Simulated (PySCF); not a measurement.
Gas-phase reaction: ZrCl4.H2O + O3 ⇌ ZrO2 + 4 Cl + H2O2

Energies from PySCF, thermal terms from the rigid-rotor harmonic-oscillator model, ideal gas at 1 bar. † marks an energy on the PBE0/def2-TZVP geometry and frequencies. CCSD(T) freezes the core. Open shells (unrestricted): Cl (multiplicity 2); the rest are closed-shell singlets. Spin-orbit splitting is ignored; it lowers the true energy and changes the entropy of Cl. B3LYP is the form with VWN-RPA correlation. Zr: scalar-relativistic def2 core potential, no spin-orbit coupling. Adducts (ZrCl4.H2O) have no counterpoise correction, and HF, PBE, BLYP, B3LYP and PBE0 lack dispersion. ZrCl4.H2O: computed as isolated molecules; such fragments, hydroxides, amides, oligomers or adducts are transient or little studied in the gas. CCSD(T) isn't extrapolated to the basis-set limit. Strong static correlation: O3. Warning, large T1 diagnostic: O3, ZrO2 (CCSD(T)/def2-SVP†).

```
level              ΔH°(298 K), kJ
-----------------  --------------
B3LYP/def2-TZVP†             1027
CCSD(T)/def2-SVP†            1044
HF/def2-TZVP†                 ___
M06-2X/def2-TZVP†            1090
PBE0/def2-QZVP†               ___
PBE0/def2-SVP†               1133
r2SCAN/def2-TZVP†             ___
```

Question: Some entries are withheld; supply them.

Answer: 
- HF/def2-TZVP†, ΔH°(298 K), kJ: 746
- PBE0/def2-QZVP†, ΔH°(298 K), kJ: 1086
- r2SCAN/def2-TZVP†, ΔH°(298 K), kJ: 1137
